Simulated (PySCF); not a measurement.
Gas-phase reaction: HPO2 = PO2 + H

Energies from PySCF, thermal terms from the rigid-rotor harmonic-oscillator model, ideal gas at 1 bar. † marks an energy on the PBE0/def2-TZVP geometry and frequencies; other levels use their own. MP2 freezes the core. Open shells (unrestricted): PO2 (multiplicity 2), H (multiplicity 2); the rest are closed-shell singlets. HPO2: computed as isolated molecules; such fragments, hydroxides, amides, oligomers or adducts are transient or little studied in the gas. MP2 isn't extrapolated to the basis-set limit.

PBE0/def2-TZVP gives ΔH°(298 K) = 371 kJ.

What do MP2/def2-SVP†, PBE/def2-TZVP†, PBE0/def2-SVP† give?

MP2/def2-SVP†: 366 kJ; PBE/def2-TZVP†: 353 kJ; PBE0/def2-SVP†: 386 kJ. For scale, ΔH°(298 K) is 371 kJ at this level, 397 kJ at ωB97M-V/def2-TZVP†, and runs from 334 to 463 kJ over the 20 levels computed († marks an energy on the PBE0/def2-TZVP geometry).
